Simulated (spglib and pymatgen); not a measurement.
## Nd2Sn4Rh in Amm2

Space group Amm2 (No. 38); a = 4.5997 Å, b = 4.5976 Å, c = 17.4514 Å, α = 90.00°, β = 90.00°, γ = 90.00°

| atom | site | symmetry | x | y | z |
|---|---|---|---|---|---|
| Nd | 2a | mm2 | 0.0000 | 0.0000 | 0.1050 |
| Nd | 2b | mm2 | 0.5000 | 0.5000 | 0.3964 |
| Sn | 2a | mm2 | 0.0000 | 0.0000 | 0.4576 |
| Sn | 2b | mm2 | 0.5000 | 0.5000 | 0.0667 |
| Sn | 2a | mm2 | 0.0000 | 0.0000 | 0.7390 |
| Sn | 2b | mm2 | 0.5000 | 0.5000 | 0.7397 |
| Rh | 2a | mm2 | 0.0000 | 0.0000 | 0.3105 |

### Question
Generate every atomic position in the conventional cell.

### Answer
14 atoms, in fractional coordinates:

```json
[
 {"atom": "Nd", "x": "0.0000", "y": "0.0000", "z": "0.1050"},
 {"atom": "Nd", "x": "0.0000", "y": "0.5000", "z": "0.6050"},
 {"atom": "Nd", "x": "0.5000", "y": "0.0000", "z": "0.8964"},
 {"atom": "Nd", "x": "0.5000", "y": "0.5000", "z": "0.3964"},
 {"atom": "Sn", "x": "0.0000", "y": "0.0000", "z": "0.4576"},
 {"atom": "Sn", "x": "0.0000", "y": "0.5000", "z": "0.9576"},
 {"atom": "Sn", "x": "0.5000", "y": "0.0000", "z": "0.5667"},
 {"atom": "Sn", "x": "0.5000", "y": "0.5000", "z": "0.0667"},
 {"atom": "Sn", "x": "0.0000", "y": "0.0000", "z": "0.7390"},
 {"atom": "Sn", "x": "0.0000", "y": "0.5000", "z": "0.2390"},
 {"atom": "Sn", "x": "0.5000", "y": "0.0000", "z": "0.2397"},
 {"atom": "Sn", "x": "0.5000", "y": "0.5000", "z": "0.7397"},
 {"atom": "Rh", "x": "0.0000", "y": "0.0000", "z": "0.3105"},
 {"atom": "Rh", "x": "0.0000", "y": "0.5000", "z": "0.8105"}
]
```

Coordinates from mp-1220309 of the Materials Project (computed, not measured). Worked out with spglib and pymatgen to 0.01 Å.
